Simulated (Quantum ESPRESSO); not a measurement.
# Magnetic state of CaFe2Si2 from several starts, part 2 of 2

A self-consistent run ends on one state, which hangs on the start. Several orders of CaFe2Si2 are started in Quantum ESPRESSO and their energies compared.

Quantum ESPRESSO 7.5; PBE; plane waves with GBRV 1.5 PBE potentials, no spin-orbit coupling.

So far, absolute magnetization (μB): step 2 (run 1, typed as ferro ++) 1.85.

**3. Start 2: antiferro +−**

File pw.in:

```
&CONTROL
  calculation = 'scf'
  prefix = 'pwscf'
  outdir = './tmp'
  pseudo_dir = './pseudo'
  disk_io = 'nowf'
  tprnfor = .true.
  tstress = .true.
/
&SYSTEM
  ibrav = 0
  celldm(1) = 8
  nat = 5
  ntyp = 4
  ecutwfc = 40
  ecutrho = 280
  nbnd = 34
  occupations = 'smearing'
  smearing = 'gaussian'
  degauss = 0.00999582
  nspin = 2
  starting_magnetization(1) = 0
  starting_magnetization(2) = 0.175
  starting_magnetization(3) = -0.175
  starting_magnetization(4) = 0
/
&ELECTRONS
  conv_thr = 1d-08
  electron_maxstep = 150
  mixing_beta = 0.3
/
ATOMIC_SPECIES
Ca     40.0780 ca_pbe_v1.uspp.F.UPF
Fe1    55.8450 fe_pbe_v1.5.uspp.F.UPF
Fe2    55.8450 fe_pbe_v1.5.uspp.F.UPF
Si     28.0850 si_pbe_v1.uspp.F.UPF
CELL_PARAMETERS alat
  -0.4658085135212    0.4658085135212    1.1677697230111
   0.4658085135212   -0.4658085135212    1.1677697230111
   0.4658085135212    0.4658085135212   -1.1677697230111
ATOMIC_POSITIONS crystal
Ca      0.0000000000    0.0000000000    0.0000000000
Fe1     0.7500000000    0.2500000000    0.5000000000
Fe2     0.2500000000    0.7500000000    0.5000000000
Si      0.6325400000    0.6325400000    0.0000000000
Si      0.3674600000    0.3674600000    0.0000000000
K_POINTS automatic
10 10 10 0 0 0
```

Started as:

```
$ OMP_NUM_THREADS=1 mpirun -n 4 pw.x -nk 4 -in pw.in > pw.out
```

What it wrote:

```text
[banner, memory and clock lines left out]
Program PWSCF v.7.5 starts

     Message from routine setup:
     using ibrav=0 with symmetry is DISCOURAGED, use correct ibrav instead

     bravais-lattice index     =            0
     lattice parameter (alat)  =       8.0000  a.u.
     unit-cell volume          =     518.9219 (a.u.)^3
     number of atoms/cell      =            5
     number of atomic types    =            4
     number of electrons       =        50.00
     number of Kohn-Sham states=           34
     kinetic-energy cutoff     =      40.0000  Ry
     charge density cutoff     =     280.0000  Ry
     scf convergence threshold =      1.0E-08
     mixing beta               =       0.3000
     number of iterations used =            8  plain     mixing
     Exchange-correlation= SLA  PW   PBE  PBE
                           (   1   4   3   4   0   0   0)

     celldm(1)=   8.000000  celldm(2)=   0.000000  celldm(3)=   0.000000
     celldm(4)=   0.000000  celldm(5)=   0.000000  celldm(6)=   0.000000

     crystal axes: (cart. coord. in units of alat)
               a(1) = (  -0.465809   0.465809   1.167770 )
               a(2) = (   0.465809  -0.465809   1.167770 )
               a(3) = (   0.465809   0.465809  -1.167770 )

     reciprocal axes: (cart. coord. in units 2 pi/alat)
               b(1) = ( -0.000000  1.073402  0.428167 )
               b(2) = (  1.073402 -0.000000  0.428167 )
               b(3) = (  1.073402  1.073402  0.000000 )

     PseudoPot. # 1 for Ca read from file:
     ca_pbe_v1.uspp.F.UPF
     Pseudo is Ultrasoft + core correction, Zval = 10.0

     PseudoPot. # 2 for Fe read from file:
     fe_pbe_v1.5.uspp.F.UPF
     Pseudo is Ultrasoft + core correction, Zval = 16.0

     PseudoPot. # 3 for Fe read from file:
     fe_pbe_v1.5.uspp.F.UPF
     Pseudo is Ultrasoft + core correction, Zval = 16.0

     PseudoPot. # 4 for Si read from file:
     si_pbe_v1.uspp.F.UPF
     Pseudo is Ultrasoft + core correction, Zval =  4.0

     atomic species   valence    mass     pseudopotential
     Ca               10.00    40.07800     Ca( 1.00)
     Fe1              16.00    55.84500     Fe( 1.00)
     Fe2              16.00    55.84500     Fe( 1.00)
     Si                4.00    28.08500     Si( 1.00)

     Starting magnetic structure
     atomic species   magnetization
     Ca              0.000
     Fe1             0.175
     Fe2            -0.175
     Si              0.000

      8 Sym. Ops. (no inversion) found

   Cartesian axes

     site n.     atom                  positions (alat units)
         1        Ca     tau(   1) = (   0.0000000   0.0000000   0.0000000  )
         2        Fe1    tau(   2) = (   0.0000000   0.4658085   0.5838849  )
         3        Fe2    tau(   3) = (   0.4658085   0.0000000   0.5838849  )
         4        Si     tau(   4) = (  -0.0000000   0.0000000   1.4773221  )
         5        Si     tau(   5) = (   0.0000000   0.0000000   0.8582173  )

     number of k points=   102  Gaussian smearing, width (Ry)=  0.0100

     Number of k-points >= 100: set verbosity='high' to print them.

     Dense  grid:    41037 G-vectors     FFT dimensions: (  60,  60,  60)

     Smooth grid:    17785 G-vectors     FFT dimensions: (  45,  45,  45)

     Check: negative core charge=   -0.000025
     Generating pointlists ...
     new r_m :   0.3002 (alat units)  2.4019 (a.u.) for type    1
     new r_m :   0.2230 (alat units)  1.7839 (a.u.) for type    2
     new r_m :   0.2230 (alat units)  1.7839 (a.u.) for type    3
     new r_m :   0.2230 (alat units)  1.7839 (a.u.) for type    4

     Initial potential from superposition of free atoms

     starting charge      47.9932, renormalised to      50.0000
     Starting wfcs are   44 randomized atomic wfcs

     Self-consistent Calculation

     iteration #  1     ecut=    40.00 Ry     beta= 0.30
     Davidson diagonalization with overlap
     ethr =  1.00E-02,  avg # of iterations =  3.4

     total energy              =    -594.77578635 Ry
     estimated scf accuracy    <       1.28634188 Ry

     total magnetization       =     0.00 Bohr mag/cell
     absolute magnetization    =     4.16 Bohr mag/cell

     iteration #  2     ecut=    40.00 Ry     beta= 0.30
     Davidson diagonalization with overlap
     ethr =  2.57E-03,  avg # of iterations =  2.0

     total energy              =    -594.79069774 Ry
     estimated scf accuracy    <       1.24884183 Ry

     total magnetization       =    -0.00 Bohr mag/cell
     absolute magnetization    =     3.14 Bohr mag/cell

     [... further iterations left out ...]

     iteration # 19     ecut=    40.00 Ry     beta= 0.30
     Davidson diagonalization with overlap
     ethr =  5.67E-11,  avg # of iterations =  2.1

     total energy              =    -594.97057454 Ry
     estimated scf accuracy    <       0.00000001 Ry

     total magnetization       =    -0.00 Bohr mag/cell
     absolute magnetization    =     1.71 Bohr mag/cell

     iteration # 20     ecut=    40.00 Ry     beta= 0.30
     Davidson diagonalization with overlap
     ethr =  2.96E-11,  avg # of iterations =  5.0

     Magnetic moment per site  (integrated on atomic sphere of radius R)
     atom   1 (R=0.300)  charge=  8.5607  magn=  0.0000
     atom   2 (R=0.223)  charge= 14.0849  magn=  0.7319
     atom   3 (R=0.223)  charge= 14.0849  magn= -0.7335
     atom   4 (R=0.223)  charge=  1.7471  magn=  0.0000
     atom   5 (R=0.223)  charge=  1.7471  magn=  0.0000

     End of self-consistent calculation

     Number of k-points >= 100: set verbosity='high' to print the bands.

     the Fermi energy is    11.6668 ev

!    total energy              =    -594.97057498 Ry
     estimated scf accuracy    <          1.2E-09 Ry
     smearing contrib. (-TS)   =      -0.00331867 Ry
     internal energy E=F+TS    =    -594.96725632 Ry

     The total energy is F=E-TS. E is the sum of the following terms:
     one-electron contribution =    -402.88182976 Ry
     hartree contribution      =     222.18452414 Ry
     xc contribution           =     -79.12304166 Ry
     ewald contribution        =    -335.14690903 Ry

     total magnetization       =    -0.00 Bohr mag/cell
     absolute magnetization    =     1.72 Bohr mag/cell

     convergence has been achieved in  20 iterations

     Forces acting on atoms (cartesian axes, Ry/au):

     atom    1 type  1   force =     0.00000000    0.00000000    0.00000000
     atom    2 type  2   force =    -0.00000000    0.00000000   -0.00000000
     atom    3 type  3   force =     0.00000000    0.00000000    0.00000000
     atom    4 type  4   force =    -0.00000000   -0.00000000    0.00932990
     atom    5 type  4   force =     0.00000000    0.00000000   -0.00932990

     Total force =     0.013194     Total SCF correction =     0.000001

     Computing stress (Cartesian axis) and pressure

          total   stress  (Ry/bohr**3)                   (kbar)     P=       -1.33
   0.00002769   0.00000000   0.00000000            4.07        0.00        0.00
   0.00000000   0.00002769   0.00000000            0.00        4.07        0.00
   0.00000000   0.00000000  -0.00008252            0.00        0.00      -12.14
```

Elapsed: 3.7 min, on 4 MPI ranks of Arm Neoverse V2, shared host; peak memory 0.77 GiB; 15 min of CPU time.

Spin moment in the atom's sphere by atom:

```
atom  spin moment in the atom's sphere (μB)
 Ca1                                  0.000
 Fe2                                  0.732
 Fe3                                 -0.734
 Si4                                  0.000
 Si5                                  0.000
```

Read from the output:

```
smearing term TS       : 0.04515 eV
pressure               : -0.1331 GPa
magnetization          : 0 μB
absolute magnetization : 1.721 μB
final state            : antiferromagnetic
```

**4. Run 3, typed as no spin polarisation**

Edit pw.in of step 3 so:

```diff
@@ -13,3 +13,3 @@
   nat = 5
-  ntyp = 4
+  ntyp = 3
   ecutwfc = 40
@@ -20,7 +20,2 @@
   degauss = 0.00999582
-  nspin = 2
-  starting_magnetization(1) = 0
-  starting_magnetization(2) = 0.175
-  starting_magnetization(3) = -0.175
-  starting_magnetization(4) = 0
 /
@@ -33,4 +28,3 @@
 Ca     40.0780 ca_pbe_v1.uspp.F.UPF
-Fe1    55.8450 fe_pbe_v1.5.uspp.F.UPF
-Fe2    55.8450 fe_pbe_v1.5.uspp.F.UPF
+Fe     55.8450 fe_pbe_v1.5.uspp.F.UPF
 Si     28.0850 si_pbe_v1.uspp.F.UPF
@@ -42,4 +36,4 @@
 Ca      0.0000000000    0.0000000000    0.0000000000
-Fe1     0.7500000000    0.2500000000    0.5000000000
-Fe2     0.2500000000    0.7500000000    0.5000000000
+Fe      0.7500000000    0.2500000000    0.5000000000
+Fe      0.2500000000    0.7500000000    0.5000000000
 Si      0.6325400000    0.6325400000    0.0000000000
```

What it wrote:

```text
     [... lines left out ...]
Program PWSCF v.7.5 starts
     [... lines left out ...]
     number of atoms/cell      =            5
     [... lines left out ...]
     number of electrons       =        50.00
     number of Kohn-Sham states=           34
     kinetic-energy cutoff     =      40.0000  Ry
     charge density cutoff     =     280.0000  Ry
     scf convergence threshold =      1.0E-08
     [... lines left out ...]
     16 Sym. Ops., with inversion, found
     [... lines left out ...]
     number of k points=   102  Gaussian smearing, width (Ry)=  0.0100
     [... lines left out ...]
     iteration # 12     ecut=    40.00 Ry     beta= 0.30
     [... lines left out ...]
     the Fermi energy is    11.6226 ev
!    total energy              =    -594.97006015 Ry
     estimated scf accuracy    <          7.0E-10 Ry
     smearing contrib. (-TS)   =      -0.00356741 Ry
     [... lines left out ...]
     convergence has been achieved in  12 iterations
     [... lines left out ...]
     Total force =     0.019031     Total SCF correction =     0.000012
     [... lines left out ...]
          total   stress  (Ry/bohr**3)                   (kbar)     P=      -10.54
     [... lines left out ...]
```

Wall time 66 s (4 MPI ranks); peak memory 0.54 GiB.

Read from the output:

```yaml
smearing_term_ts: 0.04854 eV
pressure: -1.054 GPa
final_state: non-magnetic (no spin polarisation)
```

**5. Ranking**

An order is kept where moments of 0.15 μB or more survive with the typed signs; meshes match where a doubled cell samples the same k points as the first cell.

Orders:

```
               start        final state  typed order kept  energy over the lowest (meV a seeded atom)  largest site moment (μB)  net moment (μB a cell of the first run)  mesh matched  CPU time (s)
            ferro ++      ferromagnetic               yes                                           0                    0.7935                                    1.485           yes         697.2
        antiferro +-  antiferromagnetic               yes                                       20.04                    0.7335                                 0.001474           yes         877.6
no spin polarisation       non-magnetic                 -                                       23.54                         0                                        0           yes         264.9
```

**6. Summary of results**

```json
{
  "lowest state found": "ferromagnetic (from ferro ++)",
  "largest site moment": "0.794 μB",
  "next state with moments": "antiferromagnetic, 20.0 meV a seeded atom higher",
  "state without moments": "23.5 meV a seeded atom higher"
}
```

In words: At this level spin polarisation gains little. This is the lowest of 3 collinear or spinless starts, no proof of the ground state. The smearing is not Fermi–Dirac, so its width is no temperature.

[Logs and program files are shortened in this print: banners, set-up blocks, solver, clock and traceback lines can be left out without a mark of their own.]

[Logs are printed without paths, hosts, clocks, repeated set-up lines and the standing remarks that a program may print on its own settings, such as how far it seeks lower states.]

[Hosts, paths, dates, database ids (printed as entryN), source tags and the programs' standing remarks are cut or masked in the printed files.]

[Where a cell is said to come from a database of computed structures, the database is the Materials Project.]
